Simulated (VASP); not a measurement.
# ScFeGe with r2SCAN + rVV10: from relaxation to properties, part 7 of 8

Aim: relax ScFeGe with r2SCAN + rVV10, compute its properties on that cell and hold them against experiment. The start is a computed cell from the Materials Project.

VASP 6.6.1; r2SCAN with rVV10, spin-polarised from a ferromagnetic start; plane waves and PAW (Sc_sv, Fe, Ge_d).

Still holding for the runs below: The magnetic state follows from one typed start and may not be the lowest. Experiment finds antiferromagnetic order in this phase (below 36 K, arxiv:2009.14387), so this ferromagnetic run describes another state.

So far, moment of the cell, from the last line of the log (μB): step 2 (relaxing cell and atoms (r2SCAN + rVV10)) 8.01; step 3 (second relaxation) 8.01. The relaxed cell has a = 6.572, c = 3.915 Å (conventional setting).

## 6. Total and projected DOS (r2SCAN + rVV10) (continued)

The density of states has structure finer than the step of the table below, so its rows give means over 0.5 eV, whole bins alone (the curve runs from -12.0 to 1.77 eV). Peaks (eV: height): total up -4.07: 10.4, -3.64: 9.39, -3.14: 21.0, -2.43: 4.84; total down -1.08: 10.7, -0.72: 8.02, 0.42: 10.8, 0.63: 8.48; Fe d up -4.07: 7.44, -3.64: 7.45, -3.14: 17.8; Fe d down -1.08: 5.28, -0.72: 4.38, 0.42: 6.92, 0.63: 5.80; Sc d up 1.34: 2.37.

States under -12.0 eV and over 1.8 eV are left out. Table of density of states by energy, zero at the Fermi level; means over each step; 7 of 17 lines; values in states/eV/cell:

| energy (eV) | total up | total down | Fe d up | Fe d down | Sc d up | Sc d down | Ge p up |
| --- | --- | --- | --- | --- | --- | --- | --- |
| -11.5 | 0 | 7.0e-5 | 0 | 0 | 0 | 0 | 0 |
| -11.0 | 0.189 | 0.220 | 0.00185 | 0.00110 | 1.7e-4 | 2.2e-4 | 4.7e-4 |
| -10.5 | 0.769 | 0.715 | 0.0173 | 0.00792 | 0.00306 | 0.00274 | 0.00342 |
| -10.0 | 0.649 | 0.543 | 0.0322 | 0.0123 | 0.00488 | 0.00367 | 0.00301 |
| -9.5 | 1.61 | 1.51 | 0.0726 | 0.0363 | 0.0257 | 0.0214 | 0.00542 |
| -9.0 | 2.01 | 1.92 | 0.0720 | 0.0380 | 0.0470 | 0.0403 | 0.00654 |
| -8.5 | 0.768 | 1.10 | 0.0355 | 0.0268 | 0.0342 | 0.0467 | 0.00116 |
| -8.0 | 0 | 0 | 0 | 0 | 0 | 0 | 0 |
| -7.5 | 0 | 0 | 0 | 0 | 0 | 0 | 0 |
| -7.0 | 0 | 0 | 0 | 0 | 0 | 0 | 0 |
| -6.5 | 0.0364 | 0.00102 | 0.00625 | 4.3e-5 | 9.6e-4 | 3.7e-5 | 0.00644 |
| -6.0 | 0.651 | 0.334 | 0.159 | 0.0179 | 0.0159 | 0.0133 | 0.111 |
| -5.5 | 1.18 | 0.564 | 0.384 | 0.0364 | 0.0268 | 0.0219 | 0.185 |
| -5.0 | 2.98 | 1.17 | 1.15 | 0.0720 | 0.0781 | 0.0496 | 0.434 |
| -4.5 | 3.94 | 2.03 | 2.25 | 0.153 | 0.0772 | 0.104 | 0.384 |
| -4.0 | 6.28 | 1.53 | 4.54 | 0.182 | 0.103 | 0.0888 | 0.398 |
| -3.5 | 7.96 | 1.85 | 6.18 | 0.265 | 0.152 | 0.114 | 0.298 |
| -3.0 | 9.39 | 2.26 | 7.55 | 0.427 | 0.199 | 0.153 | 0.264 |
| -2.5 | 2.93 | 3.23 | 1.48 | 0.555 | 0.170 | 0.323 | 0.297 |
| -2.0 | 2.41 | 3.59 | 0.821 | 0.818 | 0.246 | 0.498 | 0.354 |
| -1.5 | 3.12 | 2.02 | 0.750 | 0.747 | 0.466 | 0.223 | 0.538 |
| -1.0 | 2.78 | 7.55 | 0.607 | 3.87 | 0.517 | 0.993 | 0.493 |
| -0.5 | 2.24 | 3.82 | 0.565 | 1.91 | 0.451 | 0.668 | 0.370 |
| 0.0 | 1.80 | 2.54 | 0.412 | 1.67 | 0.473 | 0.335 | 0.288 |
| 0.5 | 0.612 | 7.07 | 0.0704 | 4.68 | 0.257 | 1.02 | 0.0587 |
| 1.0 | 1.39 | 3.65 | 0.105 | 2.57 | 0.718 | 0.453 | 0.0557 |
| 1.5 | 3.75 | 4.19 | 0.307 | 2.61 | 2.10 | 0.905 | 0.140 |

The finer mesh and the other smearing move the Fermi level by -0.01 eV from the 4×4×6 run, a small shift, which tests the Fermi level alone. Of the states within 0.3 eV of the Fermi level, the largest shares in the PAW spheres are Fe d 49 %, Sc d 18 % and Ge p 7 %. The rest lies in smaller channels or between the spheres.

## 7. Optical spectrum (r2SCAN + rVV10)

LOPTICS sums transitions from filled to empty bands. NBANDS is raised for it.

File INCAR:

```
SYSTEM = ScFeGe
PREC = Accurate
ENCUT = 410
EDIFF = 1E-06
NELM = 100
ISMEAR = 1
SIGMA = 0.2
LREAL = .FALSE.
ALGO = Normal
METAGGA = R2SCAN
LUSE_VDW = .TRUE.
IVDW_NL = 2
BPARAM = 11.95
CPARAM = 0.0093
LASPH = .TRUE.
NBANDS = 121
ISPIN = 2
MAGMOM = -0.138 -0.138 -0.138 2.915 2.915 2.915 0.002 0.006 0.006
LMAXMIX = 4
LORBIT = 11
LWAVE = .FALSE.
LCHARG = .FALSE.
KPAR = 8
LOPTICS = .TRUE.
NEDOS = 1500
CSHIFT = 0.1
```

File POSCAR:

```
ScFeGe
1.0
    6.5720761672      0.0000000000      0.0000000000
   -3.2860380837      5.6915849165      0.0000000000
    0.0000000000      0.0000000000      3.9151944756
Sc Fe Ge
3 3 3
Direct
    0.5837777010      0.0000000000      0.5000000000
    0.4162222990      0.4162222990      0.5000000000
    0.0000000000      0.5837777010      0.5000000000
    0.2310379919      0.0000000000      0.0000000000
    0.7689620081      0.7689620081      0.0000000000
    0.0000000000      0.2310379919      0.0000000000
    0.0000000000      0.0000000000      0.5000000000
    0.3333333300      0.6666666700      0.0000000000
    0.6666666700      0.3333333300      0.0000000000
```

File KPOINTS:

```
Automatic mesh
0
Gamma
6 6 9
0 0 0
```

Potentials, in the order of the species: Sc_sv, Fe and Ge_d (PBE family, release 64).

Run with:

```
$ mpirun -np 8 vasp_std
```

The log of the run:

```text
[... set-up lines as in an earlier step ...]
 entering main loop
       N       E                     dE             d eps       ncg     rms          rms(c)
Total rVV10 correction in eV:      2.5684422   105.8259121
Total rVV10 correction in eV:      2.5684422   105.8259121
Total rVV10 correction in eV:      2.5684422   105.8259121
Total rVV10 correction in eV:      2.5684422   105.8259121
Total rVV10 correction in eV:      2.5684422   105.8259121
Total rVV10 correction in eV:      2.5684422   105.8259121
Total rVV10 correction in eV:      2.5684422   105.8259121
Total rVV10 correction in eV:      2.5684422   105.8259121
DAV:   1     0.110803370823E+04    0.11080E+04   -0.27590E+04 22101   0.158E+03
DAV:   2     0.726224662701E+02   -0.10354E+04   -0.92065E+03 16940   0.483E+02
DAV:   3    -0.127820913044E+03   -0.20044E+03   -0.18845E+03 16940   0.147E+02
DAV:   4    -0.144409909313E+03   -0.16589E+02   -0.16339E+02 19946   0.470E+01
DAV:   5    -0.144879239146E+03   -0.46933E+00   -0.46889E+00 21400   0.988E+00    0.319E+01
Total rVV10 correction in eV:      2.4232427   105.8259119
Total rVV10 correction in eV:      2.4232427   105.8259119
Total rVV10 correction in eV:      2.4232427   105.8259119
Total rVV10 correction in eV:      2.4232427   105.8259119
Total rVV10 correction in eV:      2.4232427   105.8259119
Total rVV10 correction in eV:      2.4232427   105.8259119
Total rVV10 correction in eV:      2.4232427   105.8259119
Total rVV10 correction in eV:      2.4232427   105.8259119
DAV:   6    -0.156120575309E+03   -0.11241E+02   -0.71568E+01 21976   0.673E+01    0.729E+01
Total rVV10 correction in eV:      2.4685547   105.8259131
Total rVV10 correction in eV:      2.4685547   105.8259131
Total rVV10 correction in eV:      2.4685547   105.8259131
Total rVV10 correction in eV:      2.4685547   105.8259131
Total rVV10 correction in eV:      2.4685547   105.8259131
Total rVV10 correction in eV:      2.4685547   105.8259131
Total rVV10 correction in eV:      2.4685547   105.8259131
Total rVV10 correction in eV:      2.4685547   105.8259131
DAV:   7    -0.119623904876E+03    0.36497E+02   -0.33106E+01 21064   0.407E+01    0.852E+00
Total rVV10 correction in eV:      2.4512669   105.8259122
Total rVV10 correction in eV:      2.4512669   105.8259122
Total rVV10 correction in eV:      2.4512669   105.8259122
Total rVV10 correction in eV:      2.4512669   105.8259122
Total rVV10 correction in eV:      2.4512669   105.8259122
Total rVV10 correction in eV:      2.4512669   105.8259122
Total rVV10 correction in eV:      2.4512669   105.8259122
Total rVV10 correction in eV:      2.4512669   105.8259122
DAV:   8    -0.121404519081E+03   -0.17806E+01   -0.18828E+00 25624   0.637E+00    0.574E+00
Total rVV10 correction in eV:      2.4441268   105.8259122
Total rVV10 correction in eV:      2.4441268   105.8259122
Total rVV10 correction in eV:      2.4441268   105.8259122
Total rVV10 correction in eV:      2.4441268   105.8259122
Total rVV10 correction in eV:      2.4441268   105.8259122
Total rVV10 correction in eV:      2.4441268   105.8259122
Total rVV10 correction in eV:      2.4441268   105.8259122
Total rVV10 correction in eV:      2.4441268   105.8259122
DAV:   9    -0.121504307825E+03   -0.99789E-01   -0.40170E-01 21647   0.326E+00    0.418E+00
Total rVV10 correction in eV:      2.4386072   105.8259122
Total rVV10 correction in eV:      2.4386072   105.8259122
Total rVV10 correction in eV:      2.4386072   105.8259122
Total rVV10 correction in eV:      2.4386072   105.8259122
Total rVV10 correction in eV:      2.4386072   105.8259122
Total rVV10 correction in eV:      2.4386072   105.8259122
Total rVV10 correction in eV:      2.4386072   105.8259122
Total rVV10 correction in eV:      2.4386072   105.8259122
DAV:  10    -0.121526544533E+03   -0.22237E-01   -0.13980E-01 25142   0.185E+00    0.144E+00
Total rVV10 correction in eV:      2.4355490   105.8259123
Total rVV10 correction in eV:      2.4355490   105.8259123
Total rVV10 correction in eV:      2.4355490   105.8259123
Total rVV10 correction in eV:      2.4355490   105.8259123
Total rVV10 correction in eV:      2.4355490   105.8259123
Total rVV10 correction in eV:      2.4355490   105.8259123
Total rVV10 correction in eV:      2.4355490   105.8259123
Total rVV10 correction in eV:      2.4355490   105.8259123
DAV:  11    -0.121540247479E+03   -0.13703E-01   -0.68793E-02 24634   0.974E-01    0.812E-01
Total rVV10 correction in eV:      2.4354672   105.8259123
Total rVV10 correction in eV:      2.4354672   105.8259123
Total rVV10 correction in eV:      2.4354672   105.8259123
Total rVV10 correction in eV:      2.4354672   105.8259123
Total rVV10 correction in eV:      2.4354672   105.8259123
Total rVV10 correction in eV:      2.4354672   105.8259123
Total rVV10 correction in eV:      2.4354672   105.8259123
Total rVV10 correction in eV:      2.4354672   105.8259123
DAV:  12    -0.121546794100E+03   -0.65466E-02   -0.23107E-02 24416   0.659E-01    0.731E-01
Total rVV10 correction in eV:      2.4358567   105.8259123
Total rVV10 correction in eV:      2.4358567   105.8259123
Total rVV10 correction in eV:      2.4358567   105.8259123
Total rVV10 correction in eV:      2.4358567   105.8259123
Total rVV10 correction in eV:      2.4358567   105.8259123
Total rVV10 correction in eV:      2.4358567   105.8259123
Total rVV10 correction in eV:      2.4358567   105.8259123
Total rVV10 correction in eV:      2.4358567   105.8259123
DAV:  13    -0.121545111488E+03    0.16826E-02   -0.41383E-03 19916   0.369E-01    0.294E-01
Total rVV10 correction in eV:      2.4360913   105.8259123
Total rVV10 correction in eV:      2.4360913   105.8259123
Total rVV10 correction in eV:      2.4360913   105.8259123
Total rVV10 correction in eV:      2.4360913   105.8259123
Total rVV10 correction in eV:      2.4360913   105.8259123
Total rVV10 correction in eV:      2.4360913   105.8259123
Total rVV10 correction in eV:      2.4360913   105.8259123
Total rVV10 correction in eV:      2.4360913   105.8259123
DAV:  14    -0.121545737316E+03   -0.62583E-03   -0.96795E-04 24344   0.120E-01    0.154E-01
Total rVV10 correction in eV:      2.4363687   105.8259123
Total rVV10 correction in eV:      2.4363687   105.8259123
Total rVV10 correction in eV:      2.4363687   105.8259123
Total rVV10 correction in eV:      2.4363687   105.8259123
Total rVV10 correction in eV:      2.4363687   105.8259123
Total rVV10 correction in eV:      2.4363687   105.8259123
Total rVV10 correction in eV:      2.4363687   105.8259123
Total rVV10 correction in eV:      2.4363687   105.8259123
DAV:  15    -0.121546026585E+03   -0.28927E-03   -0.51966E-04 22032   0.836E-02    0.104E-01
Total rVV10 correction in eV:      2.4364517   105.8259123
Total rVV10 correction in eV:      2.4364517   105.8259123
Total rVV10 correction in eV:      2.4364517   105.8259123
Total rVV10 correction in eV:      2.4364517   105.8259123
Total rVV10 correction in eV:      2.4364517   105.8259123
Total rVV10 correction in eV:      2.4364517   105.8259123
Total rVV10 correction in eV:      2.4364517   105.8259123
Total rVV10 correction in eV:      2.4364517   105.8259123
DAV:  16    -0.121546139104E+03   -0.11252E-03   -0.22863E-04 21992   0.456E-02    0.397E-02
Total rVV10 correction in eV:      2.4364699   105.8259123
Total rVV10 correction in eV:      2.4364699   105.8259123
Total rVV10 correction in eV:      2.4364699   105.8259123
Total rVV10 correction in eV:      2.4364699   105.8259123
Total rVV10 correction in eV:      2.4364699   105.8259123
Total rVV10 correction in eV:      2.4364699   105.8259123
Total rVV10 correction in eV:      2.4364699   105.8259123
Total rVV10 correction in eV:      2.4364699   105.8259123
DAV:  17    -0.121546166217E+03   -0.27113E-04   -0.43274E-05 20911   0.170E-02    0.200E-02
Total rVV10 correction in eV:      2.4364928   105.8259123
Total rVV10 correction in eV:      2.4364928   105.8259123
Total rVV10 correction in eV:      2.4364928   105.8259123
Total rVV10 correction in eV:      2.4364928   105.8259123
Total rVV10 correction in eV:      2.4364928   105.8259123
Total rVV10 correction in eV:      2.4364928   105.8259123
Total rVV10 correction in eV:      2.4364928   105.8259123
Total rVV10 correction in eV:      2.4364928   105.8259123
DAV:  18    -0.121546180919E+03   -0.14702E-04   -0.20933E-05 21399   0.130E-02    0.114E-02
Total rVV10 correction in eV:      2.4364997   105.8259123
Total rVV10 correction in eV:      2.4364997   105.8259123
Total rVV10 correction in eV:      2.4364997   105.8259123
Total rVV10 correction in eV:      2.4364997   105.8259123
Total rVV10 correction in eV:      2.4364997   105.8259123
Total rVV10 correction in eV:      2.4364997   105.8259123
Total rVV10 correction in eV:      2.4364997   105.8259123
Total rVV10 correction in eV:      2.4364997   105.8259123
DAV:  19    -0.121546186170E+03   -0.52515E-05   -0.74349E-06 17027   0.815E-03    0.489E-03
Total rVV10 correction in eV:      2.4364937   105.8259123
Total rVV10 correction in eV:      2.4364937   105.8259123
Total rVV10 correction in eV:      2.4364937   105.8259123
Total rVV10 correction in eV:      2.4364937   105.8259123
Total rVV10 correction in eV:      2.4364937   105.8259123
Total rVV10 correction in eV:      2.4364937   105.8259123
Total rVV10 correction in eV:      2.4364937   105.8259123
Total rVV10 correction in eV:      2.4364937   105.8259123
DAV:  20    -0.121546187738E+03   -0.15676E-05   -0.15657E-06 14628   0.426E-03    0.233E-03
Total rVV10 correction in eV:      2.4364887   105.8259123
Total rVV10 correction in eV:      2.4364887   105.8259123
Total rVV10 correction in eV:      2.4364887   105.8259123
Total rVV10 correction in eV:      2.4364887   105.8259123
Total rVV10 correction in eV:      2.4364887   105.8259123
Total rVV10 correction in eV:      2.4364887   105.8259123
Total rVV10 correction in eV:      2.4364887   105.8259123
Total rVV10 correction in eV:      2.4364887   105.8259123
DAV:  21    -0.121546188084E+03   -0.34605E-06   -0.11047E-07  9819   0.149E-03
Total rVV10 correction in eV:      2.4364865   105.8259123
Total rVV10 correction in eV:      2.4364865   105.8259123
Total rVV10 correction in eV:      2.4364865   105.8259123
Total rVV10 correction in eV:      2.4364865   105.8259123
Total rVV10 correction in eV:      2.4364865   105.8259123
Total rVV10 correction in eV:      2.4364865   105.8259123
Total rVV10 correction in eV:      2.4364865   105.8259123
Total rVV10 correction in eV:      2.4364865   105.8259123
Total rVV10 correction in eV:      2.4364873   105.8259123
Total rVV10 correction in eV:      2.4364873   105.8259123
Total rVV10 correction in eV:      2.4364873   105.8259123
Total rVV10 correction in eV:      2.4364873   105.8259123
Total rVV10 correction in eV:      2.4364873   105.8259123
Total rVV10 correction in eV:      2.4364873   105.8259123
Total rVV10 correction in eV:      2.4364873   105.8259123
Total rVV10 correction in eV:      2.4364873   105.8259123
   1 F= -.12154619E+03 E0= -.12154965E+03  d E =0.103946E-01  mag=     8.0424
 optical routines
 imaginary and real dielectric function
 direction            1
 direction            2
 direction            3
```

Wall time 20 min (8 MPI ranks of AMD EPYC 7R43, shared host); peak memory 12 GiB.

(Part 7 of 8 ends here.)

[Lines on the potential files, build, host, timing and source positions are cut from VASP's logs without a mark.]

[Logs are printed without paths, hosts, clocks, repeated set-up lines and the standing remarks that a program may print on its own settings, such as how far it seeks lower states.]

[Hosts, paths, dates, database ids (printed as entryN), source tags and the programs' standing remarks are cut or masked in the printed files.]

[A measured line is paired with the nearest computed mode of its activity, which favours agreement.]

[In band tables of VASP the shares of atoms and orbitals are scaled to a sum of 1 inside the atoms' spheres.]
